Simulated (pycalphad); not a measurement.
An equivalent pycalphad script:

```python
from pycalphad import Database, equilibrium, calculate, variables as v
import numpy as np
db = Database('COST507.tdb')
comps = ['W', 'AL', 'VA']
phases = ['AL12W', 'AL2W', 'AL4W', 'AL5W', 'AL77W23', 'AL7W3', 'BCC_A2', 'FCC_A1', 'LIQUID']
eq = equilibrium(db, comps, phases, {v.X('AL'): 0.416, v.T: np.arange(3050, 499, -50), v.P: 101325, v.N: 1}, output=['HM', 'SM'])
```

Source of the numbers: pycalphad with the COST 507 light-alloy database (1999); pressure 1 atm. No gas phase is included, though pure Al would boil below 2777 °C. These are 1990s assessments: newer ones move some temperatures and phases. Phase fractions are per mole of atoms. Diffusion is slow at the low end, where real alloys seldom reach equilibrium.

Results at three of the temperatures:

```
T = 1250.00 K, P = 101325 Pa, N = 1 mol of atoms
G = -65734 J/mol, H = 20968 J/mol, S = 69.36 J/(mol K)  (SER reference)
chemical potentials (J/mol): W -63023, Al -69540
phase             fraction       x(W)      x(Al)
BCC_A2              0.5556     0.8911     0.1089
AL4W                0.4444     0.2000     0.8000
```

```
T = 1050.00 K, P = 101325 Pa, N = 1 mol of atoms
G = -52373 J/mol, H = 14934 J/mol, S = 64.10 J/(mol K)  (SER reference)
chemical potentials (J/mol): W -49260, Al -56744
phase             fraction       x(W)      x(Al)
BCC_A2              0.5360     0.9164     0.0836
AL4W                0.4640     0.2000     0.8000
```

```
T = 650.00 K, P = 101325 Pa, N = 1 mol of atoms
G = -29349 J/mol, H = 3252 J/mol, S = 50.16 J/(mol K)  (SER reference)
chemical potentials (J/mol): W -25237, Al -35123
phase             fraction       x(W)      x(Al)
BCC_A2              0.5044     0.9613     0.0387
AL4W                0.4956     0.2000     0.8000
```

Changes of the phase set, refined by bisection:

```tsv
T (°C)	phases above	phases below
1652.5	bcc + liquid	AL2W + bcc
1329.4	AL2W + bcc	AL7W3 + bcc
1306.9	AL7W3 + bcc	AL77W23 + bcc
1297.9	AL77W23 + bcc	AL4W + bcc
```

Database names, with the compositions (at.%) that they take in these runs: AL2W: Al 67 W 33; AL7W3: Al 70 W 30; AL4W: Al 80 W 20. BCC_A2 is bcc.
